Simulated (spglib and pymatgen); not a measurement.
```cif
data_Cd8Mn4S12
_chemical_formula_sum 'Mn4 Cd8 S12'
_space_group_name_H-M_alt 'Cm'
_space_group_IT_number 8
_space_group_name_Hall 'C -2y'
_cell_length_a 15.18565
_cell_length_b 4.13360
_cell_length_c 9.80619
_cell_angle_alpha 90.000
_cell_angle_beta 105.115
_cell_angle_gamma 90.000
loop_
_atom_site_label
_atom_site_type_symbol
_atom_site_symmetry_multiplicity
_atom_site_Wyckoff_symbol
_atom_site_fract_x
_atom_site_fract_y
_atom_site_fract_z
_atom_site_occupancy
Mn1 Mn 2 a 0.09550 0.00000 0.56810 1
Mn2 Mn 2 a 0.43130 0.00000 0.23950 1
Cd1 Cd 2 a 0.15200 0.00000 0.18220 1
Cd2 Cd 2 a 0.48790 0.00000 0.84730 1
Cd3 Cd 2 a 0.32010 0.50000 0.51040 1
Cd4 Cd 2 a 0.26220 0.50000 0.90270 1
S1 S 2 a 0.28410 0.00000 0.06450 1
S2 S 2 a 0.11040 0.50000 0.70900 1
S3 S 2 a 0.44920 0.50000 0.38320 1
S4 S 2 a 0.38950 0.50000 0.77670 1
S5 S 2 a 0.21720 0.00000 0.45040 1
S6 S 2 a 0.05040 0.50000 0.11590 1
```

Problem. Decompose the zone-centre vibrations into irreducible representations and say which are IR or Raman active.

Solution. Point group m, 12 atoms in the primitive cell, 36 modes. Γ = 24A' + 12A''. Acoustic: 2A' + A''. IR active: 22A' + 11A''. Raman active: 22A' + 11A''. Silent: none. (Labels as in phonopy's character tables, standard setting.)

Problem. State what symmetry allows for the dielectric, piezoelectric and elastic tensors.

Solution. 
| Property | Value |
|---|---|
| Point group | m |
| Centre of inversion | no |
| Chiral (Sohncke) group | no |
| Spontaneous polarisation | allowed, components x, z |
| Dielectric tensor | 4 independent; non-zero ε11, ε22, ε33, ε13 |
| Piezoelectric tensor | 10 independent; non-zero d11, d12, d13, d15, d24, d26, d31, d32, d33, d35 |
| Elastic tensor | 13 independent; non-zero C11, C12, C13, C15, C22, C23, C25, C33, C35, C44, C46, C55, C66 |

(Cartesian frame: b along y, a along x; Voigt indices.)

Structure: Materials Project mp-1221703, relaxed with DFT. (spglib and pymatgen; tolerance 0.01 Å.)
